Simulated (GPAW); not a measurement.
GPAW 25.7.0, DFT, PBE, plane waves, PAW datasets of gpaw-data 1.0.1: diamond-structure Si, atoms displaced (Si64), 64 atoms. Basis and mesh were picked for this test and aren't claimed converged.

```
Property                                                                 Result
-------------------------------------------  ----------------------------------
cell                                         10.86, 10.86, 10.86 Å; 90, 90, 90°
distance to the nearest atom                                     2.25 to 2.37 Å
task                                                                        scf
mode.name                                                                    pw
mode.ecut                                                                350 eV
xc                                                                          PBE
k mesh                                                                    1×1×1
kpts.gamma                                                                 true
occupations.name                                                    fermi-dirac
occupations.width                                                      0.001 eV
convergence.density (electrons an electron)                               1e-05
maxiter                                                                     150
parallel.kpt                                                                  1
parallel.band                                                                 8
parallel.domain                                                               4
parallel.sl_auto                                                           true
parallel.augment_grids                                                     true
eigensolver.name                                                  dav (default)
eigensolver.niter                                                   2 (default)
mixer.backend                                                   pulay (default)
mixer.method                                                 separate (default)
mixer.beta                                                       0.05 (default)
mixer.nmaxold                                                       5 (default)
mixer.weight                                                       50 (default)
convergence.eigenstates (eV² an electron)                       4e-08 (default)
convergence.energy (eV an electron)                            0.0005 (default)
k-points after symmetry                                                       1
bands                                                                       158
electrons                                                                   256
plane waves                                                               19093
coarse grid                                                            48*48*48
symmetry operations                                                           1
```

It runs on a single node (Intel Xeon 6 (Granite Rapids), 96 cores on 1 socket, 2 hardware threads a core, 3 L3 cache groups, 3 NUMA nodes).

Wall times, medians of two to five repeats, each run alone on the node (launch to exit). Unless noted, each process is bound to its own block of adjacent cores. The build: conda-forge: Open MPI, OpenMP, OpenBLAS, FFTW, ScaLAPACK, ELPA; another build can shift the numbers. Scratch files lie in a memory file system.

Started as
```bash
OMP_NUM_THREADS=1 mpirun -np 32 gpaw python run.py
```
(32 ranks, parallel.kpt = 1, parallel.band = 8, parallel.domain = 4) it takes 35 s and 29 SCF iterations.

Q: Predict the time once the run is changed to parallel.kpt = 1 by the program's choice (default), parallel.band = 1 by the program's choice (default), parallel.domain = 4 x 4 x 2 by the program's choice (default).

A: About 10 s (3 runs within 1 %): 3.4× as fast. As resolved by the program: domains 2 x 2 x 1 against 4 x 4 x 2. Change in the result: energy under 0.001 meV/atom, forces (largest component) under 0.001 meV/Å.
